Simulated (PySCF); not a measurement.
Gas-phase reaction: (CH3)2Si + 2 C4H8 (cis-2-butene) ⇌ Si(CH3)4 + 2 C3H5 (allyl)

Method: PySCF energies (xtb for GFN2) plus ideal-gas RRHO corrections (1 bar). S°(298 K) at PBE0/def2-TZVP differs from the NASA 1993 table for C4H8 (cis-2-butene) (-6 J/mol/K), C3H5 (allyl) (-17 J/mol/K); whether the harmonic model or the table's entry is off was not settled. † marks an energy on the PBE0/def2-TZVP geometry and frequencies; other levels use their own. CCSD(T) freezes the core. 6-31G* has spherical d functions here. Open shells (unrestricted): C3H5 (allyl) (multiplicity 2); the rest are closed-shell singlets. GFN2 has no spin-polarisation term. No R ln 2 is added for the mirror-image form of (CH3)2Si. (CH3)2Si: computed as isolated molecules; such fragments, hydroxides, amides, oligomers or adducts are transient or little studied in the gas. CCSD(T) isn't extrapolated to the basis-set limit. The harmonic model lacks anharmonicity and excited electronic states, which grow with temperature; levels with a mode under 35 cm⁻¹ are left out. Internal rotation in (CH3)2Si, C4H8 (cis-2-butene), Si(CH3)4 is treated as a harmonic vibration of one conformer, which makes the entropy rough. Warning, spin contamination: C3H5 (allyl) (CCSD(T)/def2-SVP†, HF/6-31G*).

| level | ΔE electronic, kJ | ΔH°(298 K), kJ | ΔS°(298 K), J/K | ΔG°(1400 K), kJ |
|---|---|---|---|---|
| CCSD(T)/def2-SVP† | 36 | 17 | -16 | 20 |
| GFN2-xTB | 232 | 214 | -23 | 226 |
| HF/6-31G* | -106 | -136 | -23 | -129 |
| PBE/def2-SVP | 23 | 7 | -13 | 8 |
| PBE/def2-TZVP† | 4 | -15 | -16 | -11 |
| r2SCAN/def2-TZVP† | -54 | -73 | -16 | -70 |
| ωB97M-V/def2-TZVP† | 9 | -10 | -16 | -7 |
ΔH° is lowest at HF/6-31G* and highest at GFN2-xTB. No reference value is set beside these.
